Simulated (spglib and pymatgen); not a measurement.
This cell was written in a non-standard basis with a shifted origin.

```yaml
crystal:
  lattice:
    - [2.65462, -2.34646, -2.41667]
    - [-10.25738, -11.10022, 3.31586]
    - [-5.56156, -1.90884, -0.45031]
  atoms:
    - { symbol: Eu, position: [0.34906, 0.96501, 0.02782] }
    - { symbol: Eu, position: [0.84906, 0.46501, 0.52782] }
    - { symbol: Ge, position: [0.66764, 0.28359, 0.34640] }
    - { symbol: Ge, position: [0.16764, 0.78359, 0.84640] }
    - { symbol: Ge, position: [0.03048, 0.64643, 0.70924] }
    - { symbol: Ge, position: [0.53048, 0.14643, 0.20924] }
    - { symbol: Ru, position: [0.47406, 0.59001, 0.65282] }
    - { symbol: Ru, position: [0.72406, 0.84001, 0.90282] }
    - { symbol: Ru, position: [0.22406, 0.34001, 0.40282] }
    - { symbol: Ru, position: [0.97406, 0.09001, 0.15282] }
```

Problem. What is the symmetry of this crystal? Give space group, standard cell and sites.

Solution. Tetragonal, point group 4/mmm, Pearson symbol tI10; the primitive cell holds 5 atoms. Sites, in one of the equivalent choices of origin:

Space group I4/mmm (No. 139); a = b = 4.2887 Å, c = 10.1155 Å, α = β = γ = 90.00°

| atom | site | symmetry | x | y | z |
|---|---|---|---|---|---|
| Eu | 2a | 4/mmm | 0.0000 | 0.0000 | 0.0000 |
| Ge | 4e | 4mm | 0.0000 | 0.0000 | 0.3628 |
| Ru | 4d | -4m2 | 0.0000 | 0.5000 | 0.2500 |

Structure: Materials Project mp-21417, relaxed with DFT. By spglib and pymatgen, symprec 0.01 Å.
